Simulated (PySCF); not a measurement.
Gas-phase reaction: 2 InH + InI3 + 2 O = 3 InI + H2O2

Energies from PySCF, thermal terms from the rigid-rotor harmonic-oscillator model, ideal gas at 1 bar. † marks an energy on the PBE0/def2-TZVP geometry and frequencies; other levels use their own. MP2 freezes the core. Open shells (unrestricted): O (multiplicity 3); the rest are closed-shell singlets. Spin-orbit splitting is ignored; it lowers the true energy and changes the entropy of O. I, In: scalar-relativistic def2 core potential, no spin-orbit coupling. InH: computed as isolated molecules; such fragments, hydroxides, amides, oligomers or adducts are transient or little studied in the gas. MP2 isn't extrapolated to the basis-set limit.

PBE/def2-SVP gives ΔH°(298 K) = -959 kJ.

Task: What do MP2/def2-TZVPP†, r2SCAN/def2-TZVP†, M06-2X/def2-TZVP† give?

Result: MP2/def2-TZVPP†: -894 kJ; r2SCAN/def2-TZVP†: -866 kJ; M06-2X/def2-TZVP†: -869 kJ. For scale, ΔH°(298 K) is -959 kJ at this level, -848 kJ at ωB97M-V/def2-TZVP†, and runs from -1647 to -397 kJ over the 18 levels computed († marks an energy on the PBE0/def2-TZVP geometry).
